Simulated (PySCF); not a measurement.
C2H3BO3, SMILES O=C1COB1O. Heavy atoms are numbered as in [O:1]=[C:2]1[CH2:3][O:4][B:5]1[OH:6]. Hydrogens are named by the atom that carries them.

Coordinates come from a PBE0-D3(BJ)/def2-SVP optimisation. The structure was generated by enumeration, and PubChem lists no compound with its InChIKey, so it may never have been made. Other conformers were not sampled.

Level of theory: PBE/pcSseg-1 run with PySCF.

GIAO shieldings, no solvent; atoms alike by connectivity are averaged. δ = σ(ref) − σ: ¹⁷O against H2O (σ = 334.3 ppm); ¹³C against TMS (σ = 182.0 ppm); ¹¹B against BF3 (σ = 83.9 ppm); ¹H against TMS (σ = 31.49 ppm), references at their B3LYP-D3(BJ)/def2-TZVP geometries, non-relativistic.

### Question
Estimate the chemical shifts. (An estimate is asked for; the answer gives what the named calculation found.)

### Answer

```csv
nucleus,atoms,count,δ (ppm)
¹⁷O,O1,1,799.6
¹⁷O,O4,1,207.3
¹⁷O,O6 (OH),1,122.3
¹³C,C2,1,234.3
¹³C,C3 (CH2),1,90.1
¹¹B,B5,1,15.7
¹H,H on C3,2,4.85
¹H,H on O6,1,4.03
```
